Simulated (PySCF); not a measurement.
A structure optimised at r2SCAN-D4/def2-SVP, used in a PySCF frequency run:

```
O
C 1 1.3507
O 2 1.2083 1 123.68
C 1 1.4403 2 116.28 3 0.72
H 4 1.0998 1 104.57 2 -156.85
H 4 1.1013 5 109.28 1 -116.32
C 2 1.5036 3 125.73 1 -179.85
H 7 1.0959 2 109.71 3 0.75
H 7 1.1003 8 110.28 2 -121.23
H 7 1.1005 8 110.15 9 -117.80
C 4 1.5142 5 111.57 6 -123.18
H 11 1.0997 4 110.51 5 178.47
H 11 1.1009 12 109.00 4 -122.03
H 11 1.1013 12 108.14 13 -117.47
```
Charge 0, spin multiplicity 1.

Task: Write its SMILES and formula.

Result: CCOC(C)=O, C4H8O2

Task: What are its rotational constants (standard atomic weights)?

Result: 7.3427, 2.3409, 2.0632 GHz
